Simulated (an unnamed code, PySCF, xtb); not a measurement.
Bonds broken one at a time in the series HS-X. Isolated molecules, 0 K electronic values unless said otherwise. One relaxed conformer stands for each flexible species; it need not be the lowest. Strings in code marks are SMILES.

Quantity: homolytic bond dissociation enthalpy at 298 K (no spin–orbit term), in kJ/mol. Thermal and zero-point terms are GFN2-xTB rigid-rotor harmonic values (xtb).

Level 1: frozen-core MP2/6-31G* // B3LYP-D3(BJ)/def2-TZVP (PySCF)
Level 2: HF/3-21G // B3LYP-D3(BJ)/def2-TZVP (PySCF)
Level 3: HF/STO-3G // B3LYP-D3(BJ)/def2-TZVP (PySCF)
Level 4: HF/cc-pVTZ // B3LYP-D3(BJ)/def2-TZVP (unnamed code)

```
species                                                                                                                 level 1  level 2  level 3  level 4
----------------------------------------------------------------------------------------------------------------------  -------  -------  -------  -------
S–S bond of `SS` (H–S–S–H torsion 90°), giving `[SH]` and `[SH]`                                                          220.5    14.99    176.1    125.4
C–S bond of `CCS` (C–C–S–H torsion 62°), giving `[CH2]C` and `[SH]`                                                       304.5    151.8    253.3    173.0
C–Si bond of `C[Si](C)(C)S` (C–Si–S–H torsion 180°), giving `C[Si](C)S` (C–Si–S–H torsion 55°) and `[CH3]`                368.5    269.3    385.0    263.4
Si–S bond of `C[Si](C)(C)S` (C–Si–S–H torsion 180°), giving `C[Si](C)C` and `[SH]`                                        371.4    228.8    335.2    277.8
C–C bond of `CCS` (C–C–S–H torsion 62°), giving `[CH2]S` and `[CH3]`                                                      369.8    272.6    343.3    233.8
C–O bond of `O=C(O)S` (S–C–O–H torsion -180°, O–C–S–H torsion 180°), giving `O=[C]S` (O–C–S–H torsion 180°) and `[OH]`    440.2    278.7    261.9    286.6
C–S bond of `O=CS` (O–C–S–H torsion 0°), giving `[CH]=O` and `[SH]`                                                       300.8    147.6    262.5    188.6
C–O bond of `COS` (C–O–S–H torsion 82°), giving `[CH3]` and `[O]S`                                                        260.5    220.8    261.6    132.1
```
